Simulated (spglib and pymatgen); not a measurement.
**PrBPt$_{2}$ in P6₂22**

```cif
data_B3Pr3Pt6
_chemical_formula_sum 'Pr3 B3 Pt6'
_space_group_name_H-M_alt 'P6222'
_space_group_IT_number 180
_space_group_name_Hall 'P 62 2 (0 0 4)'
_cell_length_a 5.48632
_cell_length_b 5.48632
_cell_length_c 8.01240
_cell_angle_alpha 90.000
_cell_angle_beta 90.000
_cell_angle_gamma 120.000
loop_
_atom_site_label
_atom_site_type_symbol
_atom_site_symmetry_multiplicity
_atom_site_Wyckoff_symbol
_atom_site_fract_x
_atom_site_fract_y
_atom_site_fract_z
_atom_site_occupancy
Pr1 Pr 3 d 0.50000 0.00000 0.50000 1
B1 B 3 c 0.50000 0.00000 0.00000 1
Pt1 Pt 6 j 0.30830 0.15415 0.16667 1
```

**Question.** What layers does a cut along (001) meet, and what is the surface unit cell?

**Answer.** Surface mesh 5.486 Å × 5.486 Å, angle 120.0°, area 26.07 Å². The stacking repeats (up to a lateral shift) every 8.012 Å. Layers (atoms within 0.1 Å grouped), per mesh:

```tsv
layer	height (Å)	atoms	gap to next (Å)
1	0.00	B	1.34
2	1.34	Pr Pt2	1.34
3	2.67	B	1.34
4	4.01	Pr Pt2	1.34
5	5.34	B	1.34
6	6.68	Pr Pt2	1.34
```

Coordinates from mp-1209526 of the Materials Project (computed, not measured). By spglib and pymatgen, symprec 0.01 Å.
